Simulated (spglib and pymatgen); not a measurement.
# Tb4Mg3Co2 structure problem

This cell was written in a non-standard basis with a shifted origin.

```
Tb4Mg3Co2
1.0
   -7.59295    -3.60894     0.00000
   -2.75183     0.00000     7.91512
    2.75183     3.60894    -7.91512
Co Mg Tb
2 3 4
Direct
  0.23085   0.30325   0.86613
  0.52593   0.39495   0.16121
  0.87839   0.84910   0.51367
  0.17308   0.64250   0.80836
  0.58370   0.05570   0.21898
  0.27271   0.56525   0.40799
  0.97326   0.72017   0.10854
  0.78352   0.97803   0.91880
  0.48407   0.13295   0.61935
```

Problem. What is the symmetry of this crystal? Give space group, standard cell and sites.

Solution. Monoclinic, point group 2/m, Pearson symbol mP9; the primitive cell holds 9 atoms. Sites, in one of the equivalent choices of origin:

Space group P2/m (No. 10); a = 7.593 Å, b = 3.609 Å, c = 8.380 Å, α = γ = 90.00°, β = 109.17°

```csv
atom,site,symmetry,x,y,z
Tb,2n,m,0.3943,0.5000,0.1782
Tb,2n,m,0.0949,0.5000,0.7238
Mg,2m,m,0.2947,0.0000,0.5013
Mg,1a,2/m,0.0000,0.0000,0.0000
Co,2m,m,0.6475,0.0000,0.1017
```

The structure is the DFT-relaxed one (GGA, GGA+U or r2SCAN) of Materials Project entry mp-569343. By spglib and pymatgen, symprec 0.01 Å.
